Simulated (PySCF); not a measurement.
Gas-phase reaction: 2 SiH + 3 C₂H₆ = 2 ethylsilane + C₂H₄

Energies from PySCF, thermal terms from the rigid-rotor harmonic-oscillator model, ideal gas at 1 bar. † marks an energy on the PBE0/def2-TZVP geometry and frequencies; other levels use their own. CCSD(T) freezes the core. 6-31G* has spherical d functions here. Open shells (unrestricted): SiH (multiplicity 2, electronic degeneracy 4); the rest are closed-shell singlets. Spin-orbit splitting is ignored; it lowers the true energy and changes the entropy of SiH. B3LYP is the form with VWN-RPA correlation. CCSD(T) isn't extrapolated to the basis-set limit; its ΔH°(298 K) is -454.0 kJ in def2-SVP and -491.7 kJ in def2-TZVPP. The harmonic model lacks anharmonicity and excited electronic states, which grow with temperature; levels with a mode under 35 cm⁻¹ are left out. Internal rotation in C₂H₆, ethylsilane is treated as a harmonic vibration of one conformer, which makes the entropy rough. Warning, large T1 diagnostic: SiH (CCSD(T)/def2-TZVPP†).

| level | ΔE electronic, kJ | ΔH°(298 K), kJ | ΔS°(298 K), J/K | ΔG°(1000 K), kJ |
|---|---|---|---|---|
| B3LYP/def2-TZVP† | -455 | -470 | -265 | -216 |
| CCSD(T)/def2-TZVPP† | -477 | -492 | -265 | -238 |
| HF/6-31G* | -345 | -359 | -269 | -99 |
| HF/def2-TZVP† | -380 | -395 | -265 | -141 |
| PBE/def2-TZVP† | -473 | -488 | -265 | -235 |
| PBE0/def2-TZVP | -477 | -492 | -265 | -238 |
| r2SCAN/def2-TZVP† | -505 | -520 | -265 | -267 |
| ωB97X-V/def2-TZVP† | -511 | -527 | -265 | -273 |
ΔH° is lowest at ωB97X-V/def2-TZVP† and highest at HF/6-31G*. No reference value is set beside these.
